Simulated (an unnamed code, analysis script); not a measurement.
# Free-standing triangular Fe monolayer, spacing 2.394 Å: moments against in-plane size

How do the moments of a free-standing triangular Fe monolayer, spacing 2.394 Å answer to compression and expansion?

Program: the unnamed code. Level of theory: PBE, PAW set soft_1. Results are calculated unless marked as measured.

## 1. The starting structure

The cell holds 1 atom: 1 Fe. Its edges and angles: a = 2.394 Å, b = 2.394 Å, c = 14.000 Å, α = 90.0°, β = 90.0°, γ = 120.0°. An idealised lattice of chosen spacing, in vacuum. Vacuum lies along c.

## 2. Two spin channels first

First a free collinear run, to see which state the typed moments lead to.

input.yaml reads:

```yaml
crystal:
  lattice:
    - [2.394, 0.0, 0.0]
    - [-1.197, 2.073265, 0.0]
    - [0.0, 0.0, 14.0]
  atoms:
    - { symbol: Fe, position: [0.0, 0.0, 0.5], spin: 2.8 }
magnetization:
  spin_polarized: true
kpoints:
  mp_grid: { grid: [21, 21, 1] }
hamiltonian:
  xc: pbe
  pseudopotentials: { kind: paw, paw: { folder: soft_1 } }
scf:
  occupations: { method: fermi_dirac, width: 0.05 }
  max_iter: 120
  convergence: { dr2_threshold: 1.0e-08 }
  lower_state_search: "off"
```

The run is started by

```
> dft run input.yaml --threads 2 --pin off --max-ram 5120MiB --backend cpu --events-out ev --progress --plain --runs-dir out
```

Numbers of over 12 decimals in the logs are rounded to 6 here.

The log of the run:

```text
Engine: dft, aarch64-unknown-linux-gnu
Pseudopotentials: kind: paw
Pseudopotential: Fe, paw, valence charge 16, recommended cutoff 420 eV (normal), soft_1/Fe.paw
Functional definition: PBE
  parameter kappa = 0.804
  parameter beta = 0.066725
  exchange = pbe_x(kappa = kappa, mu = beta*pi^2/3)
  correlation = pbe_c(beta = beta)
Crystal: 1 atoms, lattice volume = 69.488 Å³
Basis set: ecut = 420 eV, 1313 PW (Γ)
Bands: 14, of which v1, the nominal top of the filled ones, is band 8 counted from 1 (7 counted from 0)
Symmetry: 24 space group operations
Space group: P6/mmm (ITA 191), of the structure as read, at distance tolerance 4.1e-5 Å
Magnetic group: BNS 191.233 (UNI 1463), of the structure as read, at distance tolerance 4.1e-5 Å
k-points: 48 of 441
Non-local potential: Fe, projectors of the file, l = 0: 3, l = 1: 2, l = 2: 3, l = 3: 1
PAW form: soft (Blöchl's): semilocal exchange-correlation on the pseudo side does not see the compensation charge
PAW one-centre angular grid: Fe, 590 points (default); XC on 64 Gauss nodes
Initial density: superposition of atomic densities (neutral atoms: chi_scale 0, normalization atom)
Starting moments: Σ|m| = 2.8 μB on 1 of 1 site
Initial wavefunctions: pseudopotential atomic-orbital guess
Functional: x = pbe(κ = 0.804, μ = 0.219515), c = pbe(β = 0.066725)
SCF iter   1: F=—  HF=-4479.318971 eV  |F-HF|=—  |Δ(HF+E_count)|=         —  Δρ=2.84e-2 (↑1.98e-2 ↓2.84e-2)  dr2=1.99e0  dr2_m=1.41e-1  M=2.767 μB ∫|m|=2.768 μB  β_m=1.00  ethr=3.10e-3  ⟨swp⟩=6.5  Hψ=7937  notcnv=0
preconditioner: auto → LDOS  [metal: Δε(μ)=0.051 eV  Ē_g=9.795 eV  σ=0.050 eV  W_gap=0.24  n_scr=8 (ndim 8)  ℏωp=12.6 eV  f_vac=0.677  D(μ)=0.89/eV (n_scr^D=6)]
spin=Collinear: LDOS preconditioning applied to the charge; magnetization (m = ρ↑ − ρ↓) channel mixes plain (no charge-response kernel on spin).
SCF iter   2: F=—  HF=-4479.107930 eV  |F-HF|=—  |Δ(HF+E_count)|=   2.11e-1  Δρ=9.31e-3 (↑9.01e-3 ↓9.31e-3)  dr2=6.91e-1  dr2_m=1.58e-3  M=2.718 μB ∫|m|=2.727 μB  β_m=1.00  ethr=3.10e-3  ⟨swp⟩=2.6  Hψ=2940  notcnv=0  defer=81
SCF iter   3: F=—  HF=-4478.919924 eV  |F-HF|=—  |Δ(HF+E_count)|=   1.88e-1  Δρ=5.19e-3 (↑5.19e-3 ↓4.13e-3)  dr2=5.18e-2  dr2_m=4.21e-3  M=2.628 μB ∫|m|=2.650 μB  β_m=0.30  ethr=3.10e-3  ⟨swp⟩=3.3  Hψ=2364  notcnv=0  defer=84
SCF iter   4: F=—  HF=-4478.930935 eV  |F-HF|=—  |Δ(HF+E_count)|=   1.10e-2  Δρ=3.17e-3 (↑1.70e-3 ↓3.17e-3)  dr2=1.14e-2  dr2_m=1.50e-3  M=2.626 μB ∫|m|=2.652 μB  β_m=1.00  ethr=3.24e-4  ⟨swp⟩=2.7  Hψ=2830  notcnv=0  defer=103
SCF iter   5: F=—  HF=-4478.950844 eV  |F-HF|=—  |Δ(HF+E_count)|=   1.99e-2  Δρ=1.43e-3 (↑1.06e-3 ↓1.43e-3)  dr2=6.45e-3  dr2_m=6.60e-5  M=2.614 μB ∫|m|=2.654 μB  β_m=1.00  ethr=7.10e-5  ⟨swp⟩=2.6  Hψ=2170  notcnv=0  defer=103
SCF iter   6: F=—  HF=-4478.952694 eV  |F-HF|=—  |Δ(HF+E_count)|=   1.85e-3  Δρ=7.11e-4 (↑7.11e-4 ↓6.26e-4)  dr2=8.43e-4  dr2_m=1.14e-4  M=2.622 μB ∫|m|=2.659 μB  β_m=1.00  ethr=4.03e-5  ⟨swp⟩=2.2  Hψ=2019  notcnv=0  defer=103
SCF iter   7: F=—  HF=-4478.953742 eV  |F-HF|=—  |Δ(HF+E_count)|=   1.05e-3  Δρ=5.98e-4 (↑5.98e-4 ↓2.62e-4)  dr2=8.37e-4  dr2_m=3.20e-5  M=2.616 μB ∫|m|=2.655 μB  β_m=0.30  ethr=5.27e-6  ⟨swp⟩=2.1  Hψ=2118  notcnv=0  defer=103
SCF iter   8: F=—  HF=-4478.954526 eV  |F-HF|=—  |Δ(HF+E_count)|=   7.84e-4  Δρ=1.91e-4 (↑1.91e-4 ↓1.70e-4)  dr2=1.85e-6  dr2_m=1.97e-5  M=2.616 μB ∫|m|=2.654 μB  β_m=0.30  ethr=5.23e-6  ⟨swp⟩=2.2  Hψ=1776  notcnv=0  defer=103
Mixer restart at iter 8: flushing history
spin-set hold released at iteration 8 (site moments contracting): the magnetisation degrees of freedom join the quasi-Newton model from the next iteration; the mixer history was flushed
SCF iter   9: F=—  HF=-4478.954956 eV  |F-HF|=—  |Δ(HF+E_count)|=   4.31e-4  Δρ=2.00e-4 (↑2.00e-4 ↓1.81e-4)  dr2=1.56e-6  dr2_m=2.26e-5  M=2.615 μB ∫|m|=2.653 μB  β_m=0.65  ethr=1.15e-8  ⟨swp⟩=3.0  Hψ=2438  notcnv=0  defer=96
SCF iter  10: F=—  HF=-4478.955423 eV  |F-HF|=—  |Δ(HF+E_count)|=   4.67e-4  Δρ=1.51e-4 (↑1.21e-4 ↓1.51e-4)  dr2=6.81e-7  dr2_m=1.17e-5  M=2.612 μB ∫|m|=2.650 μB  β_m=0.82  ethr=9.78e-9  ⟨swp⟩=3.5  Hψ=2884  notcnv=0  defer=103
SCF iter  11: F=—  HF=-4478.955429 eV  |F-HF|=—  |Δ(HF+E_count)|=   5.72e-6  Δρ=1.21e-4 (↑1.21e-4 ↓2.06e-5)  dr2=8.28e-6  dr2_m=2.03e-6  M=2.610 μB ∫|m|=2.648 μB  β_m=0.84  ethr=4.26e-9  ⟨swp⟩=2.5  Hψ=2293  notcnv=0  defer=103
SCF iter  12: F=—  HF=-4478.955429 eV  |F-HF|=—  |Δ(HF+E_count)|=   3.40e-7  Δρ=4.92e-5 (↑4.92e-5 ↓4.45e-5)  dr2=4.38e-6  dr2_m=1.72e-8  M=2.610 μB ∫|m|=2.648 μB  β_m=0.69  ethr=4.26e-9  ⟨swp⟩=3.0  Hψ=2441  notcnv=0  defer=103
SCF iter  13: F=—  HF=-4478.955428 eV  |F-HF|=—  |Δ(HF+E_count)|=   3.79e-7  Δρ=2.17e-5 (↑2.03e-5 ↓2.17e-5)  dr2=8.82e-7  dr2_m=4.49e-9  M=2.610 μB ∫|m|=2.648 μB  β_m=0.70  ethr=4.26e-9  ⟨swp⟩=2.1  Hψ=1665  notcnv=0  defer=103
SCF iter  14: F=—  HF=-4478.955428 eV  |F-HF|=—  |Δ(HF+E_count)|=   9.30e-8  Δρ=4.40e-6 (↑3.94e-6 ↓4.40e-6)  dr2=3.65e-8  dr2_m=4.63e-10  M=2.610 μB ∫|m|=2.648 μB  β_m=0.73  ethr=4.26e-9  ⟨swp⟩=2.2  Hψ=1580  notcnv=0  defer=103
SCF iter  15: F=-4478.955428 eV  HF=-4478.955428 eV  |F-HF|=6.34e-10  |Δ(HF+E_count)|=   2.76e-9  Δρ=5.87e-7 (↑4.30e-7 ↓5.87e-7)  dr2=6.80e-10  dr2_m=1.72e-11  M=2.610 μB ∫|m|=2.648 μB  ethr=6.25e-11  ⟨swp⟩=3.0  Hψ=2782  notcnv=0
SCF 1 converged in 15 iterations: F = -4478.955428 eV  dr2 = 6.80e-10
  greatest PAW one-centre occupation: 1.001 electrons in one spin orbital (limit 2), on the Fe atom at site 0 (counted from 0), in its partial waves of l = 1
SCF converged after 15 iterations
Magnetization: 2.6101 μB (9.3051 up, 6.6949 down)
Absolute magnetization: 2.6478 μB (∫|ρ↑−ρ↓|, with the PAW one-centre terms)
Spin contamination: 0.0397 ħ² per cell (⟨S²⟩ above its minimum at these occupations)
Per-site moments (μB) at R_I (Å): [(2.510381, 0.987525)]
Free energy (F): -4478.955428 eV
Harris-Foulkes:  -4478.955428 eV  (|F-HF|=6.34e-10)
Internal energy: -4478.946169 eV  (E = F + TS)
E sigma→0 (E₀):  -4478.950799 eV
Entropy (-TS):   -0.009259 eV (-9.259 meV/atom)
Fermi energy:    -0.948709 eV
--- Per-component energies (eV) ---
  E_band       = -520.906046
  E_kinetic    = 329.492372
  E_local      = -10942.940571  (includes V_loc(G=0)·N_el)
  E_nonlocal   = 292.925602
  E_hartree    = 5134.536587
  E_xc         = -108.714835
  E_vxc        = -139.455936  (∫ρ·V_xc dr)
  E_paw        = -1384.573322  (= ΣΔE_a)
  E_vpaw       = -329.997010  (= ΣTr[D̂ρ^β])
  E_aug_tail   = -0.000945  (compensation charges beyond the density's cutoff)
  E_ewald      = 2200.328942
  E_smearing   = -0.009259  (= −TS)
  E_closure    = -0.000000  (closes the sum)
  Σ components = -4478.955428   (vs F -4478.955428, Δ=0.00e0)
```

It took 2.5 s on 2 threads of Arm Neoverse V2, shared host; peak memory 0.32 GiB; 4.8 s of CPU time.

Spin moment in the atom's sphere by atom:

| atom | spin moment in the atom's sphere (μB) |
| --- | --- |
| Fe1 | 2.51 |

The run ends ferromagnetic, with a net moment of 2.61 μB a cell. With one Fe atom carrying the moment, parallel order of its images is forced by the cell, not found.

## 3. Mesh refined

Levels at the Fermi energy are partly filled, so moments and energy differences can hang on the k-mesh, and the state is solved again on a denser one.

input.yaml, the sections that differ from step 2:

```yaml
crystal:
  lattice:
    - [2.394, 0.0, 0.0]
    - [-1.197, 2.073265, 0.0]
    - [0.0, 0.0, 14.0]
  atoms:
    - { symbol: Fe, position: [0.0, 0.0, 0.5], spin: 2.51 }
kpoints:
  mp_grid: { grid: [26, 26, 1] }
basis:
  ecutwfc: 420.0
checkpoint:
  read: start
  write: ck
  compress: false
  write_wavefunctions: false
  write_every: 100000
# magnetization, hamiltonian, scf: as in step 2
```

The log of the run:

```text
[...]
Magnetization: 2.5822 μB (9.2911 up, 6.7089 down)
Absolute magnetization: 2.6229 μB (∫|ρ↑−ρ↓|, with the PAW one-centre terms)
[...]
Per-site moments (μB) at R_I (Å): [(2.486927, 0.987525)]
Free energy (F): -4478.951691 eV
[...]
Internal energy: -4478.939643 eV  (E = F + TS)
E sigma→0 (E₀):  -4478.945667 eV
Entropy (-TS):   -0.012048 eV (-12.048 meV/atom)
Fermi energy:    -0.952953 eV
[...]
[key lines of the parts left out:]
SCF converged after 9 iterations
```

It took 4 s on 2 threads; peak memory 0.36 GiB.

Spin moment in the atom's sphere by atom:

```
atom  spin moment in the atom's sphere (μB)
 Fe1                                   2.49
```

The run ends ferromagnetic, with a net moment of 2.58 μB a cell, against 2.61 μB on the first mesh.

The cell's area in the plane is scaled by the factor named; fractional positions stay, and energies count from the lowest run.

## 4. Factor 0.8, typed moments

Three starts at each size show whether high-spin, low-spin and non-magnetic states coexist. One mesh, built for the smallest cell, and one cutoff serve all sizes, so that energies can be subtracted.

input.yaml, the sections that differ from step 3:

```yaml
crystal:
  lattice:
    - [2.1412587, 0.0, 0.0]
    - [-1.07062935, 1.85438459, 0.0]
    - [0.0, 0.0, 14.0]
  atoms:
    - { symbol: Fe, position: [0.0, 0.0, 0.5], spin: 2.8 }
kpoints:
  mp_grid: { grid: [28, 28, 1] }
output:
  stress: true
# magnetization, hamiltonian, scf, basis: as in step 3
# checkpoint: removed
```

The run is started by

```
> dft run input.yaml --threads 1 --pin off --max-ram 2560MiB --backend cpu --events-out ev --progress --plain --runs-dir out
```

The log of the run:

```text
Warning: crystal.lattice misses the space group found at crystal.symmetry.tolerance 1.0e-5 in a digit that the deck types, which is why this is a warning: making the lattice exact moves one of its numbers by a whole unit of that number's last typed decimal, or more. The operation that it misses by the most changes a squared length by the fraction 1.49e-7. The run uses the lattice that is a stretch of the typed one, w [...]
Warning: output.stress: scf.convergence.dr2_threshold = 1e-8 eV is looser than the 1e-10 eV advised for a printed stress (1e-10 eV for each atom of the cell: 1). What an SCF threshold leaves in a stress goes as its square root, and in the free energy as the threshold itself, and one threshold admits the most on a small cell: [figures from the program's tests cut] Set scf.convergence.dr2_threshold to 1e-10 eV or tighter. The threshold is an SCF's pass mark: one that does not reach it within its budget of iterations ends unconverged, or closes short of it on a stop that the run arms, and scf.convergence.dr2_threshold's page says what that costs each kind of run
[...]
Crystal: 1 atoms, lattice volume = 55.590 Å³
Basis set: ecut = 420 eV, 1127 PW (Γ)
Bands: 14, of which v1, the nominal top of the filled ones, is band 8 counted from 1 (7 counted from 0)
Symmetry: 24 space group operations
[...]
k-points: 80 of 784
[...]
Starting moments: Σ|m| = 2.8 μB on 1 of 1 site
[...]
SCF iter   1: F=—  HF=-4478.833513 eV  |F-HF|=—  |Δ(HF+E_count)|=         —  Δρ=4.38e-2 (↑1.61e-2 ↓4.38e-2)  dr2=2.56e0  dr2_m=2.93e-1  M=2.432 μB ∫|m|=2.432 μB  β_m=0.30  ethr=3.10e-3  ⟨swp⟩=7.0  Hψ=14248  notcnv=0
[...]
SCF iter  17: F=-4478.342256 eV  HF=-4478.342256 eV  |F-HF|=5.09e-11  |Δ(HF+E_count)|=   2.58e-9  Δρ=3.23e-7 (↑3.23e-7 ↓1.88e-7)  dr2=2.75e-11  dr2_m=1.50e-11  M=1.810 μB ∫|m|=1.826 μB  ethr=1.30e-11  ⟨swp⟩=2.2  Hψ=6724  notcnv=0
SCF 1 converged in 17 iterations: F = -4478.342256 eV  dr2 = 2.75e-11
[...]
SCF converged after 17 iterations
[...]
Magnetization: 1.8103 μB (8.9052 up, 7.0948 down)
Absolute magnetization: 1.8265 μB (∫|ρ↑−ρ↓|, with the PAW one-centre terms)
[...]
Per-site moments (μB) at R_I (Å): [(1.672729, 0.883269)]
Free energy (F): -4478.342256 eV
[...]
Internal energy: -4478.329452 eV  (E = F + TS)
E sigma→0 (E₀):  -4478.335854 eV
Entropy (-TS):   -0.012804 eV (-12.804 meV/atom)
Fermi energy:    -0.654840 eV
[...]
--- Stress (GPa, compression-positive) ---
       17.056528      -0.000000       0.000000
       -0.000000      17.056528       0.000000
        0.000000       0.000000      -0.001104
  P = ⅓ Tr σ = 11.3707 GPa (113.707 kbar)
```

It took 9.2 s on 1 thread; peak memory 0.35 GiB.

It ends ferromagnetic, with 1.67 μB on the largest site.

## 5. Factor 0.8, starting moments cut to 30 %

A self-consistent run from these starting moments shows which magnetic state they lead to.

input.yaml, as its differences from that of step 4:

```diff
@@ -6,3 +6,3 @@
   atoms:
-    - { symbol: Fe, position: [0.0, 0.0, 0.5], spin: 2.8 }
+    - { symbol: Fe, position: [0.0, 0.0, 0.5], spin: 0.84 }
 magnetization:
```

The log of the run:

```text
[...]
Crystal: 1 atoms, lattice volume = 55.590 Å³
Basis set: ecut = 420 eV, 1127 PW (Γ)
Bands: 13, of which v1, the nominal top of the filled ones, is band 8 counted from 1 (7 counted from 0)
Symmetry: 24 space group operations
[...]
k-points: 80 of 784
[...]
Internal energy: -4478.329452 eV  (E = F + TS)
E sigma→0 (E₀):  -4478.335854 eV
Entropy (-TS):   -0.012804 eV (-12.804 meV/atom)
Fermi energy:    -0.654848 eV
[...]
--- Stress (GPa, compression-positive) ---
       17.056438       0.000000       0.000000
        0.000000      17.056438       0.000000
        0.000000       0.000000      -0.001101
  P = ⅓ Tr σ = 11.3706 GPa (113.706 kbar)
[key lines of the parts left out:]
SCF converged after 18 iterations
Magnetization: 1.8103 μB (8.9052 up, 7.0948 down)
Free energy (F): -4478.342256 eV
```

The job ended after 10 s (1 thread; peak memory 0.35 GiB).

It ends ferromagnetic, with 1.67 μB on the largest site.

## 6. Factor 0.94, typed moments

The density is converged from the given moments; the state reached depends on that start.

input.yaml, the sections that differ from step 5:

```yaml
crystal:
  lattice:
    - [2.32106912, 0.0, 0.0]
    - [-1.16053456, 2.010105, 0.0]
    - [0.0, 0.0, 14.0]
  atoms:
    - { symbol: Fe, position: [0.0, 0.0, 0.5], spin: 2.8 }
# magnetization, kpoints, hamiltonian, scf, basis, output: as in step 5
```

The log of the run:

```text
[...]
Crystal: 1 atoms, lattice volume = 65.318 Å³
Basis set: ecut = 420 eV, 1259 PW (Γ)
Bands: 14, of which v1, the nominal top of the filled ones, is band 8 counted from 1 (7 counted from 0)
Symmetry: 24 space group operations
[...]
k-points: 80 of 784
[...]
Internal energy: -4478.899189 eV  (E = F + TS)
E sigma→0 (E₀):  -4478.904209 eV
Entropy (-TS):   -0.010040 eV (-10.040 meV/atom)
Fermi energy:    -0.890052 eV
[...]
--- Stress (GPa, compression-positive) ---
        3.371446       0.000000      -0.000000
        0.000000       3.371446      -0.000000
       -0.000000      -0.000000      -0.001298
  P = ⅓ Tr σ = 2.2472 GPa (22.472 kbar)
[key lines of the parts left out:]
SCF converged after 16 iterations
Magnetization: 2.4370 μB (9.2185 up, 6.7815 down)
Free energy (F): -4478.909229 eV
```

Elapsed: 10 s, on 1 thread; peak memory 0.37 GiB.

It ends ferromagnetic, with 2.32 μB on the largest site.

Between step 4 and this run (scale 0.94) the value for the largest spin moment in the atom's sphere moves from 1.67 μB to 2.32 μB (+38 %).

(Part 1 of 2 ends here.)

[Logs and program files are shortened in this print: banners, set-up blocks, solver, clock and traceback lines can be left out without a mark of their own.]

[Logs are printed without paths, hosts, clocks, repeated set-up lines and the standing remarks that a program may print on its own settings, such as how far it seeks lower states.]

[Hosts, paths, dates, database ids (printed as entryN), source tags and the programs' standing remarks are cut or masked in the printed files.]

[Where the input sets lower_state_search to off, the program did not look for lower states, so one may exist.]
